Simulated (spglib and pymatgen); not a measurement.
**Gd2S2O: one structure**

An unreduced description of a crystal follows.

```cif
data_Gd8O4S8
_chemical_formula_sum 'Gd8 O4 S8'
_space_group_name_H-M_alt 'P 1'
_space_group_IT_number 1
_cell_length_a 8.35495
_cell_length_b 9.96217
_cell_length_c 9.84816
_cell_angle_alpha 66.757
_cell_angle_beta 83.526
_cell_angle_gamma 136.653
loop_
_space_group_symop_operation_xyz
  'x, y, z'
loop_
_atom_site_label
_atom_site_type_symbol
_atom_site_fract_x
_atom_site_fract_y
_atom_site_fract_z
_atom_site_occupancy
Gd1 Gd 0.13804 0.93835 0.99400 1
Gd2 Gd 0.47987 0.56495 0.79937 1
Gd3 Gd 0.70611 0.06647 0.29937 1
Gd4 Gd 0.93902 0.58415 0.71366 1
Gd5 Gd 0.59719 0.95755 0.90829 1
Gd6 Gd 0.65868 0.30381 0.49400 1
Gd7 Gd 0.37095 0.45603 0.40829 1
Gd8 Gd 0.41838 0.21869 0.21366 1
O1 O 0.59359 0.19920 0.76679 1
O2 O 0.65755 0.49738 0.26679 1
O3 O 0.41951 0.02512 0.44087 1
O4 O 0.48347 0.32330 0.94087 1
S1 S 0.06890 0.97023 0.71500 1
S2 S 0.21425 0.51457 0.63025 1
S3 S 0.30997 0.45509 0.13025 1
S4 S 0.00816 0.55227 0.99266 1
S5 S 0.76709 0.06741 0.57741 1
S6 S 0.28582 0.82993 0.21500 1
S7 S 0.79124 0.69257 0.49266 1
S8 S 0.86281 0.00793 0.07741 1
```

Task: Determine the space group and list the independent atoms.

Result: Monoclinic, point group 2/m, Pearson symbol mP20; the primitive cell holds 20 atoms. Sites, in one of the equivalent choices of origin:

Space group P2₁/c (No. 14); a = 8.355 Å, b = 6.999 Å, c = 6.928 Å, α = 90.00°, β = 99.22°, γ = 90.00°

| atom | site | symmetry | x | y | z |
|---|---|---|---|---|---|
| Gd | 4e | 1 | 0.1376 | 0.0545 | 0.2508 |
| Gd | 4e | 1 | 0.5776 | 0.1402 | 0.3173 |
| S | 4e | 1 | 0.3214 | 0.3612 | 0.4298 |
| S | 4e | 1 | 0.0776 | 0.7236 | 0.0297 |
| O | 4e | 1 | 0.6171 | 0.4130 | 0.1491 |

Coordinates from mp-561849 of the Materials Project (computed, not measured). By spglib and pymatgen, symprec 0.01 Å.
